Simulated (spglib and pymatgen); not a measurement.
# PmGa3 in P6₃/mmc

```cif
data_Ga6Pm2
_chemical_formula_sum 'Pm2 Ga6'
_space_group_name_H-M_alt 'P63/mmc'
_space_group_IT_number 194
_space_group_name_Hall '-P 6c 2c'
_cell_length_a 6.41415
_cell_length_b 6.41415
_cell_length_c 4.51211
_cell_angle_alpha 90.000
_cell_angle_beta 90.000
_cell_angle_gamma 120.000
loop_
_atom_site_label
_atom_site_type_symbol
_atom_site_symmetry_multiplicity
_atom_site_Wyckoff_symbol
_atom_site_fract_x
_atom_site_fract_y
_atom_site_fract_z
_atom_site_occupancy
Pm1 Pm 2 d 0.66667 0.33333 0.25000 1
Ga1 Ga 6 h 0.14136 0.28272 0.25000 1
```

What layers does a cut along (101) meet, and what is the surface unit cell?

Surface mesh 6.414 Å × 7.842 Å, angle 114.1°, area 45.90 Å². The stacking repeats (up to a lateral shift) every 3.502 Å. Layers (atoms within 0.1 Å grouped), per mesh:

```csv
layer,height (Å),atoms,gap to next (Å)
1,0.00,Pm,0.18
2,0.18,Ga,0.23
3,0.41,Ga,0.18
4,0.58,Pm,1.08
5,1.66,Ga2,0.76
6,2.42,Ga2,1.08
```

Structure: Materials Project mp-863682, relaxed with DFT. (spglib and pymatgen; tolerance 0.01 Å.)
